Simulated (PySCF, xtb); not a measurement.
CH₆BNO, SMILES COBN.

GFN2-xTB (xtb 6.7.1) at its own geometry gives an orbital gap of 6.92 eV and a dipole moment of 2.78 D.

Geometry optimised at B3LYP-D3(BJ)/def2-SVP. One conformer was computed; it need not be the lowest.

What does PySCF with M06-2X/def2-TZVP give? (The exact figures need the calculation; the answer reports its results.)

gap 10.68 eV (levels -9.25 and 1.43 eV), dipole 2.53 D.
